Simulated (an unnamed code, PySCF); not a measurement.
(Z)-pent-2-enenitrile (C5H7N), SMILES CC/C=C\C#N. Atoms are numbered in the order given.

```xyz
13

C     -2.2717     0.6352     0.5465
C     -1.2586    -0.4149     0.0685
C     -0.3532     0.1122    -1.0000
C      0.9870     0.2188    -0.9286
C      1.7466    -0.1866     0.2144
N      2.3718    -0.5113     1.1383
H     -1.7601     1.4994     0.9979
H     -2.8896     1.0072    -0.2870
H     -2.9484     0.2072     1.3017
H     -0.6637    -0.7861     0.9175
H     -1.8069    -1.2834    -0.3406
H     -0.8344     0.4613    -1.9213
H      1.5593     0.6294    -1.7654
```
Charge 0, spin multiplicity 1.

Geometry optimised at B3LYP-D3(BJ)/def2-SVP. One conformer was computed; it need not be the lowest.

Two levels are set side by side: PBE-D3(BJ)/def2-SVP (unnamed code) and B3LYP-D3(BJ)/def2-SVP (unnamed code). Each level has its own optimised geometry; the coordinates shown are those of the second. Frequencies come from the Hessian of PySCF at each geometry. Differences are taken from unrounded values.

| quantity | B3LYP-D3(BJ) |
|---|---|
| mean bond length (Å) | 1.223 |
| bond C1–C2 (Å) | 1.535 |
| bond C2–C3 (Å) | 1.496 |
| bond C3–C4 (Å) | 1.346 |
| bond C4–C5 (Å) | 1.431 |
| bond C5–N6 (Å) | 1.162 |
| bond C1–H7 (Å) | 1.101 |
| bond C1–H8 (Å) | 1.102 |
| bond C1–H9 (Å) | 1.101 |
| bond C2–H10 (Å) | 1.101 |
| bond C2–H11 (Å) | 1.106 |
| bond C3–H12 (Å) | 1.096 |
| bond C4–H13 (Å) | 1.094 |
| highest harmonic wavenumber (cm⁻¹) | 3182 |
| mean harmonic wavenumber (cm⁻¹) | 1429 |
| zero-point energy (kcal/mol) | 67.44 |

Question: What does PBE-D3(BJ) give, and how far is it from B3LYP-D3(BJ)? (The exact figures need the calculation; the answer reports its results.)

Answer: 
```csv
quantity,PBE-D3(BJ),PBE-D3(BJ) minus B3LYP-D3(BJ)
mean bond length (Å),1.229,0.007
bond C1–C2 (Å),1.537,0.002
bond C2–C3 (Å),1.496,0.000
bond C3–C4 (Å),1.357,0.011
bond C4–C5 (Å),1.429,-0.002
bond C5–N6 (Å),1.175,0.014
bond C1–H7 (Å),1.108,0.007
bond C1–H8 (Å),1.110,0.007
bond C1–H9 (Å),1.108,0.007
bond C2–H10 (Å),1.110,0.008
bond C2–H11 (Å),1.114,0.008
bond C3–H12 (Å),1.105,0.008
bond C4–H13 (Å),1.102,0.009
highest harmonic wavenumber (cm⁻¹),3113,-70
mean harmonic wavenumber (cm⁻¹),1391,-39
zero-point energy (kcal/mol),65.62,-1.82
```

Exact exchange shortens and stiffens bonds; PBE has none. Differences between two approximate levels are no errors against the true value.
